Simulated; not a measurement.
## A self-consistent single point of SnF2 (Pa-3, 12 atoms in the cell) with the unnamed code

Computed with revPBE, default PAW files made with PBE (plane waves; the unnamed code).

Input:

Input for the unnamed code:
```yaml
crystal:
  lattice:
    - [5.049621, 0.000000, 0.000000]
    - [0.000000, 5.049621, 0.000000]
    - [0.000000, 0.000000, 5.049621]
  atoms:
    - { symbol: Sn, position: [0.000000, 0.000000, 0.000000] }
    - { symbol: Sn, position: [0.500000, 0.500000, 0.000000] }
    - { symbol: Sn, position: [0.000000, 0.500000, 0.500000] }
    - { symbol: Sn, position: [0.500000, 0.000000, 0.500000] }
    - { symbol: F, position: [0.385100, 0.385100, 0.385100] }
    - { symbol: F, position: [0.885100, 0.114900, 0.614900] }
    - { symbol: F, position: [0.614900, 0.885100, 0.114900] }
    - { symbol: F, position: [0.114900, 0.614900, 0.885100] }
    - { symbol: F, position: [0.614900, 0.614900, 0.614900] }
    - { symbol: F, position: [0.114900, 0.885100, 0.385100] }
    - { symbol: F, position: [0.385100, 0.114900, 0.885100] }
    - { symbol: F, position: [0.885100, 0.385100, 0.114900] }
basis:
  ecutwfc: 420.0
kpoints:
  mp_grid: { grid: [4, 4, 4] }
hamiltonian:
  xc: revpbe
  pseudopotentials: { kind: paw }
scf:
  occupations: { method: gaussian, width: 0.136 }
output:
  forces: true
  eigenvalues: true
  stress: true
```

Log, with long lists cut:

```
WARN dft: RAYON_NUM_THREADS=1 ignored (pool sized by the plan → 1); use --threads N
Pseudopotentials: kind: paw
Pseudopotential: Sn, paw, valence charge 14
Pseudopotential: F, paw, valence charge 7
Crystal: 12 atoms, lattice volume = 128.759 Å³
Basis set: ecut = 420 eV, 2517 PW (Γ), exchange–correlation on 72×72×72 points (8 copies of the dense FFT grid, shifted against one another)
Bands: 68, of which v1, the nominal top of the filled ones, is band 56 counted from 1 (55 counted from 0)
Symmetry: 24 space group operations
Space group: Pa-3 (ITA 205), of the structure as read, at distance tolerance 5.0e-5 Å
k-points: 11 of 64
PAW frozen core: Sn, regenerated for the run's functional, and the local potential with it
PAW frozen core: F, regenerated for the run's functional, and the local potential with it
Initial density: superposition of atomic densities (neutral atoms: chi_scale 0, normalization atom), corrected by the library's trained network
Initial wavefunctions: pseudopotential atomic-orbital guess
Eigensolver: davidson
Functional: x = revpbe(κ = 1.245, μ = 0.2195149727645171), c = pbe(β = 0.06672455060314922)
SCF iter   1: F=—  HF=-30586.507243 eV  |F-HF|=—  |Δ(HF+E_count)|=         —  Δρ=5.01e-3  dr2=2.75e-2  ethr=1.77e-3  ⟨swp⟩=6.9  Hψ=3444  notcnv=0
all-band conjugate gradients solve this SCF's bands
preconditioner: auto → Resta (q_TF=auto, 2.666 Å⁻¹)
SCF iter   2: F=—  HF=-30586.499232 eV  |F-HF|=—  |Δ(HF+E_count)|=   8.01e-3  Δρ=2.77e-3  dr2=7.28e-3  ethr=2.45e-5  ⟨swp⟩=2.3  Hψ=1322  notcnv=0
SCF iter   3: F=—  HF=-30586.499224 eV  |F-HF|=—  |Δ(HF+E_count)|=   7.94e-6  Δρ=8.51e-4  dr2=7.87e-4  ethr=6.50e-6  ⟨swp⟩=2.8  Hψ=1312  notcnv=0
SCF iter   4: F=—  HF=-30586.499395 eV  |F-HF|=—  |Δ(HF+E_count)|=   1.71e-4  Δρ=3.17e-4  dr2=7.86e-5  ethr=7.02e-7  ⟨swp⟩=2.0  Hψ=1298  notcnv=0
SCF iter   5: F=—  HF=-30586.498797 eV  |F-HF|=—  |Δ(HF+E_count)|=   5.98e-4  Δρ=8.83e-5  dr2=5.37e-6  ethr=7.02e-8  ⟨swp⟩=2.1  Hψ=1014  notcnv=0
SCF iter   6: F=—  HF=-30586.498806 eV  |F-HF|=—  |Δ(HF+E_count)|=   8.84e-6  Δρ=1.30e-5  dr2=1.08e-7  ethr=4.79e-9  ⟨swp⟩=2.0  Hψ=1298  notcnv=0
SCF iter   7: F=-30586.498806 eV  HF=-30586.498806 eV  |F-HF|=9.47e-9  |Δ(HF+E_count)|=   3.83e-7  Δρ=2.14e-6  dr2=3.94e-9  ethr=8.93e-11  ⟨swp⟩=8.3  Hψ=3188  notcnv=0
SCF 1 converged in 7 iterations: F = -30586.498806 eV  dr2 = 3.94e-9
SCF converged after 7 iterations
Free energy (F): -30586.498806 eV
Harris-Foulkes:  -30586.498806 eV  (|F-HF|=9.47e-9)
Internal energy: -30586.498806 eV  (E = F + TS)
E sigma→0 (E₀):  -30586.498806 eV
Fermi energy:    15.656104 eV
--- Per-component energies (eV) ---
  E_band       = -61.016335
  E_kinetic    = 2477.785613
  E_local      = -6088.057952  (includes V_loc(G=0)·N_el)
  E_nonlocal   = 455.132049
  E_hartree    = 3126.309852
  E_xc         = -2203.025508
  E_vxc        = -1239.589016  (∫ρ·V_xc dr)
  E_paw        = -18167.282284  (= ΣΔE_a)
  E_vpaw       = -1918.920951  (= ΣTr[D̂ρ^β])
  E_aug_tail   = 0.016867  (compensation charges beyond the density's cutoff)
  E_ewald      = -10187.320235
  E_core_change = -0.057208  (= ΣΔE_core)
  E_smearing   = -0.000000  (= −TS)
  E_closure    = -0.000000  (closes the sum)
  Σ components = -30586.498806   (vs F -30586.498806, Δ=0.00e0)
--- Forces (eV/Å), atoms counted from 1 ---
  atom   1  Sn     0.00000000    -0.00000000    -0.00000000
  atom   2  Sn     0.00000000    -0.00000000    -0.00000000
  atom   3  Sn     0.00000000    -0.00000000    -0.00000000
  atom   4  Sn     0.00000000    -0.00000000     0.00000000
  atom   5  F     -0.74618308    -0.74618308    -0.74618308
  atom   6  F     -0.74618308     0.74618308     0.74618308
  atom   7  F      0.74618308    -0.74618308     0.74618308
  atom   8  F      0.74618308     0.74618308    -0.74618308
  atom   9  F      0.74618308     0.74618308     0.74618308
  atom  10  F      0.74618308    -0.74618308    -0.74618308
  atom  11  F     -0.74618308     0.74618308    -0.74618308
  atom  12  F     -0.74618308    -0.74618308     0.74618308
  max |Σ_I F_I| component: 3.33e-16 eV/Å
--- Stress (GPa, compression-positive) ---
       95.708938      -0.000000       0.000000
       -0.000000      95.708938       0.000000
        0.000000       0.000000      95.708938
  P = ⅓ Tr σ = 95.7089 GPa (957.089 kbar)
  The stress holds the Pulay correction. Without it, at fixed plane waves, as pw.x and ABINIT print it: P = 94.9662 GPa
--- Band table (eV; the first three rows and the last of 11) ---
  k-point 0: bands = ["-13.0021", "-12.6054", "-12.6054", "-12.6054", "-11.4309", "-11.4309", "-11.4309", "-11.1806", "-7.4107", "-7.4107", "-7.4107", "-7.3778", "-7.3778", "-7.3155", "-7.3155", "-7.3155", "-7.2130", "-7.2130", "-7.2130", "-7.1464", [...]
  k-point 1: bands = ["-12.8980", "-12.5996", "-12.5517", "-12.5453", "-11.5239", "-11.5053", "-11.4838", "-11.3038", "-7.3928", "-7.3715", "-7.3472", "-7.3131", "-7.2985", "-7.2897", "-7.2808", "-7.2657", "-7.2126", "-7.1974", "-7.1879", "-7.1596", [...]
  k-point 2: bands = ["-12.6887", "-12.6887", "-12.4833", "-12.4833", "-11.6026", "-11.6026", "-11.4889", "-11.4889", "-7.3684", "-7.3684", "-7.2987", "-7.2987", "-7.2417", "-7.2417", "-7.2318", "-7.2318", "-7.1958", "-7.1958", "-7.1955", "-7.1955", [...]
  k-point 10: bands = ["-12.3049", "-12.3049", "-12.3049", "-12.3049", "-11.8647", "-11.8647", "-11.8647", "-11.8647", "-7.3964", "-7.3964", "-7.3964", "-7.3964", "-7.2785", "-7.2785", "-7.2785", "-7.2785", "-7.1970", "-7.1970", "-7.1970", [...]
```

The run converged in 7 iterations.

The starting cell was generated: these elements placed on a structure prototype, without a prior relaxation; it need not be a known phase or ordering of this composition. With a pressure of about 96 GPa the cell is away from its equilibrium volume at this level. Forces in this geometry exceed 1 eV/Å. The unnamed code's pressure includes its estimate of the finite-basis (Pulay) stress. Without the estimate this run gives 94.97 GPa.
